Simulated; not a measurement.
**Si (diamond structure), cut as (111) film, 18 layers, monofluoride, F-ended, Si18F2: energy against strain**

Calculation: PBE (plane waves to 420 eV, PAW).

Model cells with vacuum, atoms relaxed in the symmetry of the start, in-plane lattice strained and held; no spin polarisation, no spin-orbit coupling. Energies count from the lowest member. All 7 runs at hand. Cells whose bonds changed on relaxing are not counted.

```csv
strain ε (%),energy (meV/atom),fit,residual
-4.0,45.9,45.6,0.3
-1.0,3.4,4.2,-0.8
0.0,0.0,0.2,-0.2
1.0,1.5,1.1,0.4
2.0,7.7,6.9,0.8
4.0,32.8,33.2,-0.4
```

Least squares on these 6 rows with a + b·ε + c·ε² gives a = 0.2045, b = -1.551, c = 2.452; the standard error (residuals over rows less coefficients) is 0.76 meV/atom. The parabola has its minimum at ε = 0.3 %.

Problem. One run of the series is withheld: strain ε (%) -2.0. What does the fit predict for it, and what does the run give?

Solution. The fit gives 13.1 meV/atom; the run gives 12.0 meV/atom. The fit is high by 1.1 meV/atom, within twice its standard error.
